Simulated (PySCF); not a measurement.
Gas-phase reaction: TiOCl₂ + 2 HCl → TiCl₄.H₂O

Energies from PySCF, thermal terms from the rigid-rotor harmonic-oscillator model, ideal gas at 1 bar. † marks an energy on the PBE0/def2-TZVP geometry and frequencies; other levels use their own. MP2 freezes the core. All species are closed-shell singlets. B3LYP is the form with VWN-RPA correlation. Adducts (TiCl₄.H₂O) have no counterpoise correction, and HF, PBE, BLYP, B3LYP and PBE0 lack dispersion. TiCl₄.H₂O: computed as isolated molecules; such fragments, hydroxides, amides, oligomers or adducts are transient or little studied in the gas. MP2 isn't extrapolated to the basis-set limit.

| level | ΔH°(298 K), kJ |
|---|---|
| B3LYP/def2-TZVP† | -236 |
| BLYP/def2-TZVP† | -221 |
| HF/def2-TZVP† | -239 |
| M06-2X/def2-TZVP† | -290 |
| MP2/def2-SVP† | -194 |
| MP2/def2-TZVPP† | (withheld) |
| PBE/def2-TZVP† | (withheld) |
| PBE0/def2-QZVP† | -256 |
| PBE0/def2-TZVP | (withheld) |
| LDA/def2-TZVP† | (withheld) |
| ωB97M-V/def2-TZVP† | -260 |

Q: Complete the blanks.

A: 
- MP2/def2-TZVPP†, ΔH°(298 K), kJ: -206
- PBE/def2-TZVP†, ΔH°(298 K), kJ: -249
- PBE0/def2-TZVP, ΔH°(298 K), kJ: -257
- LDA/def2-TZVP†, ΔH°(298 K), kJ: -328
